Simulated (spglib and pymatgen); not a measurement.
# CaH12(ClO3)2 structure problem

```yaml
crystal:
  lattice:
    - [7.88405, 0.00000, 0.00000]
    - [-3.94203, 6.82779, 0.00000]
    - [0.00000, 0.00000, 4.03028]
  atoms:
    - { symbol: Ca, position: [0.00000, 0.00000, 0.00000] }
    - { symbol: H, position: [0.11383, 0.76568, 0.51938] }
    - { symbol: H, position: [0.23432, 0.34815, 0.51938] }
    - { symbol: H, position: [0.65185, 0.88617, 0.51938] }
    - { symbol: H, position: [0.76568, 0.11383, 0.48062] }
    - { symbol: H, position: [0.34815, 0.23432, 0.48062] }
    - { symbol: H, position: [0.88617, 0.65185, 0.48062] }
    - { symbol: H, position: [0.10014, 0.43615, 0.09962] }
    - { symbol: H, position: [0.56385, 0.66399, 0.09962] }
    - { symbol: H, position: [0.33601, 0.89986, 0.09962] }
    - { symbol: H, position: [0.43615, 0.10014, 0.90038] }
    - { symbol: H, position: [0.66399, 0.56385, 0.90038] }
    - { symbol: H, position: [0.89986, 0.33601, 0.90038] }
    - { symbol: Cl, position: [0.66667, 0.33333, 0.60061] }
    - { symbol: Cl, position: [0.33333, 0.66667, 0.39939] }
    - { symbol: O, position: [0.21470, 0.21470, 0.50000] }
    - { symbol: O, position: [0.78530, 0.00000, 0.50000] }
    - { symbol: O, position: [0.00000, 0.78530, 0.50000] }
    - { symbol: O, position: [0.68851, 0.68851, 0.00000] }
    - { symbol: O, position: [0.31149, 0.00000, 0.00000] }
    - { symbol: O, position: [0.00000, 0.31149, 0.00000] }
```

### Question
Give it as an XYZ file.

### Answer

```xyz
21
Lattice="7.8841 0.0000 0.0000 -3.9420 6.8278 0.0000 0.0000 0.0000 4.0303" Properties=species:S:1:pos:R:3 pbc="T T T"
Ca     0.0000     0.0000     0.0000
H     -2.1209     5.2279     2.0932
H      0.4750     2.3771     2.0932
H      1.6459     6.0506     2.0932
H      5.5879     0.7772     1.9370
H      1.8211     1.5999     1.9370
H      4.4170     4.4507     1.9370
H     -0.9298     2.9779     0.4015
H      1.8280     4.5336     0.4015
H     -0.8982     6.1441     0.4015
H      3.0439     0.6837     3.6288
H      3.0122     3.8498     3.6288
H      5.7700     2.2942     3.6288
Cl     3.9420     2.2759     2.4206
Cl     0.0000     4.5519     1.6097
O      0.8464     1.4659     2.0151
O      6.1913     0.0000     2.0151
O     -3.0957     5.3619     2.0151
O      2.7141     4.7010     0.0000
O      2.4558     0.0000     0.0000
O     -1.2279     2.1268     0.0000
```

The structure is the DFT-relaxed one (GGA, GGA+U or r2SCAN) of Materials Project entry mp-23914. By spglib and pymatgen, symprec 0.01 Å.
